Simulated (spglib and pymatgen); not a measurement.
Space group P2₁/m (No. 11); a = 6.326 Å, b = 11.049 Å, c = 6.444 Å, α = γ = 90.00°, β = 108.80°

```
atom  site  symmetry       x       y       z
----  ----  --------  ------  ------  ------
Sn      2e         m  0.3102  0.7500  0.0417
P       2e         m  0.2624  0.2500  0.7150
P       4f         1  0.2004  0.5878  0.2907
P       4f         1  0.2811  0.0917  0.1950
P       4f         1  0.1647  0.0791  0.8341
Au      4f         1  0.6853  0.0989  0.3117
Au      2e         m  0.0723  0.2500  0.3161
```

**Question.** Generate every atomic position in the conventional cell.

**Answer.** 22 atoms, in fractional coordinates:

```
atom       x       y       z
----  ------  ------  ------
Sn    0.3102  0.7500  0.0417
Sn    0.6898  0.2500  0.9583
P     0.2624  0.2500  0.7150
P     0.7376  0.7500  0.2850
P     0.2004  0.5878  0.2907
P     0.2004  0.9122  0.2907
P     0.7996  0.0878  0.7093
P     0.7996  0.4122  0.7093
P     0.2811  0.0917  0.1950
P     0.2811  0.4083  0.1950
P     0.7189  0.5917  0.8050
P     0.7189  0.9083  0.8050
P     0.1647  0.0791  0.8341
P     0.1647  0.4209  0.8341
P     0.8353  0.5791  0.1659
P     0.8353  0.9209  0.1659
Au    0.3147  0.5989  0.6883
Au    0.3147  0.9011  0.6883
Au    0.6853  0.0989  0.3117
Au    0.6853  0.4011  0.3117
Au    0.0723  0.2500  0.3161
Au    0.9277  0.7500  0.6839
```

The structure is the DFT-relaxed one (GGA, GGA+U or r2SCAN) of Materials Project entry mp-3245. Worked out with spglib and pymatgen to 0.01 Å.
